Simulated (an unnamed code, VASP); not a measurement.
# FeI2 in two plane-wave programs, part 3 of 3

Wanted: the spread between two codes on one cell, functional and k mesh. The cell is a member of a volume series, scaled by 0.96 from a relaxed one, so a pressure remains.

VASP 6.6.1 and the unnamed code.

So far. Step 5 (VASP: single point, r2SCAN, volume scaled by 1.04): The run ends at a pressure of -1.28 GPa, with forces up to 0.21 eV/Å. Step 6 (unnamed code: single point, r2SCAN, volume scaled by 1.04): The run ends at a pressure of -1.13 GPa, with forces up to 0.20 eV/Å.

## (8) VASP: single point, r2SCAN, volume scaled by 1.06

Level of this step: r2SCAN, spin-polarised from an antiferromagnetic start; plane waves and PAW (Fe, I) (VASP).

With cell and atoms fixed, the geometry can't cause a difference; cores, projectors, grids and the points listed under the comparison can. The cell compared in this pair holds 210.34 Å³, against 206.37 Å³ for the pair before.

INCAR

```
SYSTEM = FeI2
PREC = Accurate
ENCUT = 400
EDIFF = 1E-06
NELM = 100
ISMEAR = 0
SIGMA = 0.05
LREAL = .FALSE.
ALGO = Normal
METAGGA = R2SCAN
LASPH = .TRUE.
NBANDS = 31
ISPIN = 2
MAGMOM = 3.488 -3.488 0.012 -0.012 0.012 -0.012
LMAXMIX = 4
LORBIT = 11
LWAVE = .FALSE.
LCHARG = .FALSE.
KPAR = 8
ISIF = 2
```

POSCAR

```
FeI2
1.0
    8.2254395610      0.1084028233     -0.0248150422
    2.1032996897      3.6430219262      0.0000000000
   -0.0224144427      0.0129409846      7.0733672395
Fe I
2 4
Direct
    0.0000000000      0.0000000000      0.0000000000
    0.5000000000      0.0000000000      0.0000000000
    0.8328615806      0.6671384194      0.2303342705
    0.3328615806      0.6671384194      0.2303342705
    0.1671384194      0.3328615806      0.7696657295
    0.6671384194      0.3328615806      0.7696657295
```

KPOINTS

```
Automatic mesh
0
Gamma
6 6 3
0 0 0
```

Potentials, in the order of the species: Fe and I (PBE family, release 64).

The run is started by

```bash
$ mpirun -np 8 vasp_std
```

Numbers of over 12 decimals in the logs are rounded to 6 here.

Log:

```text
[... set-up lines as in an earlier step ...]
 entering main loop
       N       E                     dE             d eps       ncg     rms          rms(c)
DAV:   1     0.184891700114E+03    0.18489E+03   -0.14492E+04  4960   0.101E+03
DAV:   2    -0.991771396486E+02   -0.28407E+03   -0.27159E+03  4981   0.253E+02
DAV:   3    -0.135755762738E+03   -0.36579E+02   -0.35463E+02  6708   0.973E+01
DAV:   4    -0.137357639642E+03   -0.16019E+01   -0.15945E+01  6653   0.244E+01
[...]
DAV:  23    -0.128839559917E+03   -0.13124E-04   -0.87010E-05  7725   0.852E-02    0.140E-02
DAV:  24    -0.128839564737E+03   -0.48207E-05   -0.98437E-06  7607   0.407E-02    0.109E-02
DAV:  25    -0.128839565028E+03   -0.29084E-06   -0.83211E-07  3819   0.134E-02
   1 F= -.12883957E+03 E0= -.12883957E+03  d E =-.843735E-11  mag=    -0.0000
```

Hardware: 8 MPI ranks of AMD EPYC 7R43 (Zen 3), shared host.

From OUTCAR (step 8):

```text
  Total       -2.6009473     -2.4474218     -2.1091265      0.1329570      0.1290776     -0.2169299
  in kB      -19.8115170    -18.6421075    -16.0652987      1.0127383      0.9831893     -1.6523632
  external PRESSURE =     -18.1729744 kB  Pullay stress =       0.0000000 kB

 POSITION                                       TOTAL-FORCE (eV/Angst)
 -----------------------------------------------------------------------------------
      0.00000      0.00000      0.00000         0.000000      0.000000      0.000000
      4.11272      0.05420     -0.01241         0.000000      0.000000      0.000000
      8.24868      2.52367      1.60857        -0.035309      0.020386     -0.299768
      4.13596      2.46946      1.62098        -0.035309      0.020386     -0.299768
      2.05764      1.24070      5.43998         0.035309     -0.020386      0.299768
      6.17036      1.29490      5.42757         0.035309     -0.020386      0.299768
 -----------------------------------------------------------------------------------
    total drift:                               -0.000000     -0.000000      0.000000

  FREE ENERGIE OF THE ION-ELECTRON SYSTEM (eV)
  ---------------------------------------------------
  free  energy   TOTEN  =      -128.8395650282 eV

  energy  without entropy=     -128.8395650282  energy(sigma->0) =     -128.83956503

 magnetization (x)
# of ion       s       p       d       tot
------------------------------------------
    1        0.029   0.015   3.476   3.521
    2       -0.029  -0.015  -3.476  -3.521
    3        0.002   0.009  -0.000   0.011
    4       -0.002  -0.009   0.000  -0.011
    5        0.002   0.009  -0.000   0.011
    6       -0.002  -0.009   0.000  -0.011
--------------------------------------------------
tot          0.000   0.000   0.000   0.000

[... 1 part as in an earlier step ...]

[... 2 further parts left out ...]
[key lines of the parts left out:]
E-fermi :   2.9250
```

The run ends at a pressure of -1.82 GPa, with forces up to 0.30 eV/Å.

## (9) the unnamed code: single point, r2SCAN, volume scaled by 1.06

The same cell, functional, mesh and smearing now go to the unnamed code, which takes its cutoff from its data sets.

The cell is a member of a volume series, scaled by 1.06 from a relaxed one, so a pressure remains.

input.yaml

```yaml
crystal:
  lattice:
    - [8.225439561, 0.1084028233, -0.0248150422]
    - [2.1032996897, 3.6430219262, 0.0]
    - [-0.0224144427, 0.0129409846, 7.0733672395]
  atoms:
    - { symbol: Fe, position: [0.0, 0.0, 0.0], spin: 3.488 }
    - { symbol: Fe, position: [0.5, 0.0, 0.0], spin: -3.488 }
    - { symbol: I, position: [0.8328615806, 0.6671384194, 0.2303342705], spin: 0.012 }
    - { symbol: I, position: [0.3328615806, 0.6671384194, 0.2303342705], spin: -0.012 }
    - { symbol: I, position: [0.1671384194, 0.3328615806, 0.7696657295], spin: 0.012 }
    - { symbol: I, position: [0.6671384194, 0.3328615806, 0.7696657295], spin: -0.012 }
hamiltonian:
  xc: r2scan
  pseudopotentials: { kind: paw }
magnetization:
  spin_polarized: true
kpoints:
  mp_grid: { grid: [6, 6, 3] }
scf:
  occupations: { method: gaussian, width: 0.05 }
  n_extra_bands: 10
output:
  forces: true
  stress: true
  eigenvalues: true
```

The run is started by

```bash
$ dft run input.yaml --threads 4 --pin off --max-ram 9216MiB --backend cpu --events-out ev --progress --plain --runs-dir out
```

Log:

```text
[...]
Crystal: 6 atoms, lattice volume = 210.341 Å³
Basis set: ecut = 500 eV, 5303 PW (Γ), exchange–correlation on 240×128×216 points (64 copies of the dense FFT grid, shifted against one another)
Bands: 60, of which v1, the nominal top of the filled ones, is band 50 counted from 1 (49 counted from 0)
Symmetry: 4 space group operations
[...]
k-point 0 ↑: bands = [... 46 lower, 4.9708, 5.1772, 5.2263, 5.7266, 7.2174, 7.3178, 7.5278, 8.7935, ... 6 higher]
  k-point 1 ↑: bands = [... 46 lower, 4.8660, 5.1602, 5.2881, 5.7277, 7.2162, 7.3044, 7.6072, 8.7874, ... 6 higher]
  k-point 2 ↑: bands = [... 46 lower, 4.5855, 4.9194, 5.2424, 5.9021, 7.2008, 7.2947, 7.4773, 8.6573, ... 6 higher]
  k-point 55 ↓: bands = [... 46 lower, 4.1024, 4.7886, 5.0900, 5.9294, 7.0685, 7.3090, 7.4018, 8.8465, ... 6 higher]
[key lines of the parts left out:]
SCF converged after 2 iterations
Magnetization: 0.0000 μB (50.0000 up, 50.0000 down)
Free energy (F): -39085.769160 eV
Fermi energy:    6.508563 eV
P = ⅓ Tr σ = -1.6825 GPa (-16.825 kbar)
```

Run time: 26 min. Hardware: 4 threads of Arm Neoverse V1, shared host; peak memory 4.1 GiB; 1.7 h of CPU time.

The run ends at a pressure of -1.68 GPa, with forces up to 0.29 eV/Å.

## (10) Differences

Both answers:

```csv
quantity,unnamed code,VASP,difference
pressure (GPa),-1.68,-1.82,+0.13
pressure without the unnamed code's Pulay correction (GPa),-1.74,-1.82,+0.08
gap on the k mesh (eV),1.057,1.022,+0.034
moment on Fe1 (μB),3.56,3.52,+0.04
moment on Fe2 (μB),-3.56,-3.52,-0.04
```

Forces (eV/Å; atoms numbered as in POSCAR):

```csv
atom,"unnamed code x, y, z","VASP x, y, z"
Fe1,"0.000, 0.000, 0.000","0.000, 0.000, 0.000"
Fe2,"0.000, 0.000, 0.000","0.000, 0.000, 0.000"
I3,"-0.024, 0.015, -0.292","-0.035, 0.020, -0.300"
I4,"-0.025, 0.013, -0.292","-0.035, 0.020, -0.300"
I5,"0.024, -0.015, 0.292","0.035, -0.020, 0.300"
I6,"0.025, -0.013, 0.292","0.035, -0.020, 0.300"
```

The forces differ by 7.1 meV/Å r.m.s., which is 5.0 % of the r.m.s. force of 0.14 eV/Å (both taken over all components). A gap on the mesh is an upper bound, since the band edges may lie between its points. The unnamed code's pressure holds a Pulay correction of 0.05 GPa; VASP's holds none.

## (11) What came out

* r.m.s. force difference (single point, r2SCAN, volume scaled by 0.96): 9.9 meV/Å
* difference in gap on the k mesh (single point, r2SCAN, volume scaled by 0.96): 0.043 eV
* r.m.s. force difference (single point, r2SCAN, volume scaled by 1.04): 7.2 meV/Å
* r.m.s. force difference (single point, r2SCAN, volume scaled by 1.06): 7.1 meV/Å

In words: The r.m.s. force difference is 9.9 meV/Å (single point, r2SCAN, volume scaled by 0.96), within the 12 meV/Å picked in this series as the mark of a large difference. How closely two codes agree says nothing of how well the functional describes the real material.

[Lines on the potential files, build, host, timing and source positions are cut from VASP's logs without a mark.]

[Logs are printed without paths, hosts, clocks, repeated set-up lines and the standing remarks that a program may print on its own settings, such as how far it seeks lower states.]

[Hosts, paths, dates, database ids (printed as entryN), source tags and the programs' standing remarks are cut or masked in the printed files.]
